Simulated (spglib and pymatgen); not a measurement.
```cif
data_Ge4Ho4Na4O16
_chemical_formula_sum 'Na4 Ho4 Ge4 O16'
_space_group_name_H-M_alt 'Pnma'
_space_group_IT_number 62
_space_group_name_Hall '-P 2ac 2n'
_cell_length_a 11.48004
_cell_length_b 6.48440
_cell_length_c 5.32247
_cell_angle_alpha 90.000
_cell_angle_beta 90.000
_cell_angle_gamma 90.000
loop_
_atom_site_label
_atom_site_type_symbol
_atom_site_symmetry_multiplicity
_atom_site_Wyckoff_symbol
_atom_site_fract_x
_atom_site_fract_y
_atom_site_fract_z
_atom_site_occupancy
Na1 Na 4 b 0.00000 0.00000 0.50000 1
Ho1 Ho 4 c 0.22261 0.75000 0.00536 1
Ge1 Ge 4 c 0.09794 0.25000 0.94712 1
O1 O 4 c 0.04550 0.75000 0.17162 1
O2 O 8 d 0.17502 0.04191 0.79271 1
O3 O 4 c 0.11155 0.25000 0.27388 1
```

Problem. With the formal charges Na +1, Ho +3, Ge +4, O -2, give the electrostatic site potentials and the Ewald energy per formula unit.

Solution. Ewald energy -237.90 eV per NaHoGeO4 (-22954 kJ/mol). Potentials: Na (4b) -13.24 V, Ho (4c) -30.35 V, Ge (4c) -43.55 V, O (4c at 0.045, 0.750, 0.172) 24.80 V, O (8d) 24.71 V, O (4c at 0.112, 0.250, 0.274) 24.43 V (zero of potential: the cell average). This is the point-charge term alone, without repulsion, polarisation or covalency.

Structure: Materials Project mp-18334, relaxed with DFT. Worked out with spglib and pymatgen to 0.01 Å.
